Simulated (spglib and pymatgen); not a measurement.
## ErGeRh2 structure problem

Input:

```yaml
crystal:
  lattice:
    - [5.51532, 0.00000, 0.00000]
    - [-2.75766, 4.77641, 0.00000]
    - [0.00000, 0.00000, 15.40320]
  atoms:
    - { symbol: Er, position: [0.66667, 0.33333, 0.03807] }
    - { symbol: Er, position: [0.33333, 0.66667, 0.96193] }
    - { symbol: Er, position: [0.33333, 0.66667, 0.53807] }
    - { symbol: Er, position: [0.66667, 0.33333, 0.46193] }
    - { symbol: Er, position: [0.66667, 0.33333, 0.25000] }
    - { symbol: Er, position: [0.33333, 0.66667, 0.75000] }
    - { symbol: Ge, position: [0.00000, 0.00000, 0.75000] }
    - { symbol: Ge, position: [0.00000, 0.00000, 0.25000] }
    - { symbol: Ge, position: [0.66667, 0.33333, 0.75000] }
    - { symbol: Ge, position: [0.33333, 0.66667, 0.25000] }
    - { symbol: Ge, position: [0.00000, 0.00000, 0.50000] }
    - { symbol: Ge, position: [0.00000, 0.00000, 0.00000] }
    - { symbol: Rh, position: [0.33598, 0.16799, 0.62729] }
    - { symbol: Rh, position: [0.66402, 0.83201, 0.37271] }
    - { symbol: Rh, position: [0.16799, 0.33598, 0.12729] }
    - { symbol: Rh, position: [0.83201, 0.66402, 0.87271] }
    - { symbol: Rh, position: [0.83201, 0.16799, 0.62729] }
    - { symbol: Rh, position: [0.16799, 0.83201, 0.37271] }
    - { symbol: Rh, position: [0.66402, 0.83201, 0.12729] }
    - { symbol: Rh, position: [0.33598, 0.16799, 0.87271] }
    - { symbol: Rh, position: [0.83201, 0.66402, 0.62729] }
    - { symbol: Rh, position: [0.16799, 0.33598, 0.37271] }
    - { symbol: Rh, position: [0.16799, 0.83201, 0.12729] }
    - { symbol: Rh, position: [0.83201, 0.16799, 0.87271] }
```

Task: Find the space group, the conventional cell and the occupied Wyckoff positions.

Result: Hexagonal, point group 6/mmm, Pearson symbol hP24; the primitive cell holds 24 atoms. Sites, in one of the equivalent choices of origin:

Space group P6₃/mmc (No. 194); a = 5.5153 Å, b = 5.5153 Å, c = 15.4032 Å, α = 90.00°, β = 90.00°, γ = 120.00°

| atom | site | symmetry | x | y | z |
|---|---|---|---|---|---|
| Er | 4f | 3m. | 0.6667 | 0.3333 | 0.0381 |
| Er | 2d | -6m2 | 0.6667 | 0.3333 | 0.2500 |
| Ge | 2b | -6m2 | 0.0000 | 0.0000 | 0.2500 |
| Ge | 2c | -6m2 | 0.3333 | 0.6667 | 0.2500 |
| Ge | 2a | -3m. | 0.0000 | 0.0000 | 0.0000 |
| Rh | 12k | .m. | 0.1680 | 0.3360 | 0.1273 |

Coordinates from mp-1213221 of the Materials Project (computed, not measured). Worked out with spglib and pymatgen to 0.01 Å.
